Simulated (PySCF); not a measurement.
Gas-phase reaction: SiHCl2 + 5 SiH3 = 4 SiH4 + 2 SiCl

Computed with PySCF (xtb for GFN2) and rigid-rotor harmonic-oscillator thermochemistry at 1 bar. † marks an energy on the PBE0/def2-TZVP geometry and frequencies; other levels use their own. CCSD(T) freezes the core. 6-31G* has spherical d functions here. Open shells (unrestricted): SiHCl2 (multiplicity 2), SiH3 (multiplicity 2), SiCl (multiplicity 2, electronic degeneracy 4); the rest are closed-shell singlets. GFN2 has no spin-polarisation term. Spin-orbit splitting is ignored; it lowers the true energy and changes the entropy of SiCl. SiHCl2: computed as isolated molecules; such fragments, hydroxides, amides, oligomers or adducts are transient or little studied in the gas. CCSD(T) isn't extrapolated to the basis-set limit; its ΔH°(298 K) is -397.5 kJ in def2-SVP and -406.7 kJ in def2-TZVPP. The harmonic model lacks anharmonicity and excited electronic states, which grow with temperature; levels with a mode under 35 cm⁻¹ are left out.

ΔH° and ΔS° at 298 K: CCSD(T)/def2-SVP† -398 kJ, -86 J/K; GFN2-xTB -506 kJ, -90 J/K; HF/6-31G* -291 kJ, -83 J/K; HF/def2-TZVP† -275 kJ, -86 J/K; M06-2X/def2-TZVP† -376 kJ, -86 J/K.

Task: With the heat capacities included, give log10 K (1 bar) at 500, 800, 1200, 1400, 1800 K from CCSD(T)/def2-SVP†, GFN2-xTB, HF/6-31G*, HF/def2-TZVP†, M06-2X/def2-TZVP†.

Result: 
```tsv
T (K)	CCSD(T)/def2-SVP†	GFN2-xTB	HF/6-31G*	HF/def2-TZVP†	M06-2X/def2-TZVP†
500	37.0	48.0	25.9	24.2	34.8
800	21.2	28.0	14.4	13.2	19.9
1200	12.5	16.9	7.9	7.1	11.6
1400	10.0	13.8	6.1	5.4	9.2
1800	6.7	9.6	3.7	3.1	6.1
```
